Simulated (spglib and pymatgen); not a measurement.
**Sm(NiSb)$_{2}$ in P4/nmm**

```cif
data_Ni4Sb4Sm2
_chemical_formula_sum 'Sm2 Ni4 Sb4'
_space_group_name_H-M_alt 'P4/nmm :1'
_space_group_IT_number 129
_space_group_name_Hall 'P 4ab 2ab -1ab'
_cell_length_a 4.43791
_cell_length_b 4.43791
_cell_length_c 9.89689
_cell_angle_alpha 90.000
_cell_angle_beta 90.000
_cell_angle_gamma 90.000
loop_
_space_group_symop_operation_xyz
  'x, y, z'
  '-y+1/2, x+1/2, z'
  '-x, -y, z'
  'y+1/2, -x+1/2, z'
  'x+1/2, -y+1/2, -z'
  '-y, -x, -z'
  '-x+1/2, y+1/2, -z'
  'y, x, -z'
  '-x+1/2, -y+1/2, -z'
  'y, -x, -z'
  'x+1/2, y+1/2, -z'
  '-y, x, -z'
  '-x, y, z'
  'y+1/2, x+1/2, z'
  'x, -y, z'
  '-y+1/2, -x+1/2, z'
loop_
_atom_site_label
_atom_site_type_symbol
_atom_site_symmetry_multiplicity
_atom_site_Wyckoff_symbol
_atom_site_fract_x
_atom_site_fract_y
_atom_site_fract_z
_atom_site_occupancy
Sm1 Sm 2 c 0.00000 0.50000 0.23710 1
Ni1 Ni 2 a 0.00000 0.00000 0.00000 1
Ni2 Ni 2 c 0.50000 0.00000 0.37655 1
Sb1 Sb 2 b 0.50000 0.50000 0.50000 1
Sb2 Sb 2 c 0.50000 0.00000 0.12559 1
```

Problem. Decompose the zone-centre vibrations into irreducible representations and say which are IR or Raman active.

Solution. Point group 4/mmm, 10 atoms in the primitive cell, 30 modes. Γ = 3A1g + 2B1g + 5Eg + 5A2u + 5Eu. Acoustic: A2u + Eu. IR active: 4A2u + 4Eu. Raman active: 3A1g + 2B1g + 5Eg. Silent: none. (Labels as in phonopy's character tables, standard setting.)

Coordinates from mp-1080567 of the Materials Project (computed, not measured). Analysis: spglib and pymatgen, 0.01 Å.
